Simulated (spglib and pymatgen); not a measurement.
## La₆Mg₂₃Sb in Fm-3m

Space group Fm-3m (No. 225); a = b = c = 14.695 Å, α = β = γ = 90.00°

```json
[
 {"atom": "La", "site": "24e", "symmetry": "4m.m", "x": "0.0000", "y": "0.0000", "z": "0.2171"},
 {"atom": "Mg", "site": "32f", "symmetry": ".3m", "x": "0.1724", "y": "0.1724", "z": "0.1724"},
 {"atom": "Mg", "site": "32f", "symmetry": ".3m", "x": "0.3782", "y": "0.3782", "z": "0.3782"},
 {"atom": "Mg", "site": "24d", "symmetry": "m.mm", "x": "0.0000", "y": "0.2500", "z": "0.2500"},
 {"atom": "Mg", "site": "4b", "symmetry": "m-3m", "x": "0.5000", "y": "0.5000", "z": "0.5000"},
 {"atom": "Sb", "site": "4a", "symmetry": "m-3m", "x": "0.0000", "y": "0.0000", "z": "0.0000"}
]
```

Problem. What layers does a cut along (001) meet, and what is the surface unit cell?

Solution. Surface mesh 10.391 Å × 10.391 Å, angle 90.0°, area 107.97 Å². The stacking repeats (up to a lateral shift) every 7.347 Å. Layers (atoms within 0.1 Å grouped), per mesh:

```csv
layer,height (Å),atoms,gap to next (Å)
1,0.00,La4 Mg3 Sb,1.79
2,1.79,Mg4,0.74
3,2.53,Mg4,0.66
4,3.19,La,0.48
5,3.67,Mg4,0.48
6,4.16,La,0.66
7,4.81,Mg4,0.74
8,5.56,Mg4,1.79
```

Coordinates from mp-1192585 of the Materials Project (computed, not measured). By spglib and pymatgen, symprec 0.01 Å.
